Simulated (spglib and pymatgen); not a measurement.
```
CELL_PARAMETERS angstrom
      0.00000     6.06534     6.06534
      6.06534     0.00000     6.06534
      6.06534     6.06534     0.00000
ATOMIC_POSITIONS crystal
  K  0.50000 0.50000 0.50000
  Cs 0.75000 0.75000 0.75000
  Cs 0.25000 0.25000 0.25000
  Nd 0.00000 0.00000 0.00000
  Br 0.76182 0.23818 0.23818
  Br 0.23818 0.76182 0.76182
  Br 0.23818 0.76182 0.23818
  Br 0.76182 0.23818 0.76182
  Br 0.23818 0.23818 0.76182
  Br 0.76182 0.76182 0.23818
```

Determine the space group and list the independent atoms.

Cubic, point group m-3m, Pearson symbol cF40; the primitive cell holds 10 atoms. Sites, in one of the equivalent choices of origin:

Space group Fm-3m (No. 225); a = b = c = 12.1307 Å, α = β = γ = 90.00°

```csv
atom,site,symmetry,x,y,z
K,4b,m-3m,0.5000,0.5000,0.5000
Cs,8c,-43m,0.2500,0.2500,0.2500
Nd,4a,m-3m,0.0000,0.0000,0.0000
Br,24e,4m.m,0.0000,0.0000,0.2382
```

Structure: Materials Project mp-1112758, relaxed with DFT. (spglib and pymatgen; tolerance 0.01 Å.)
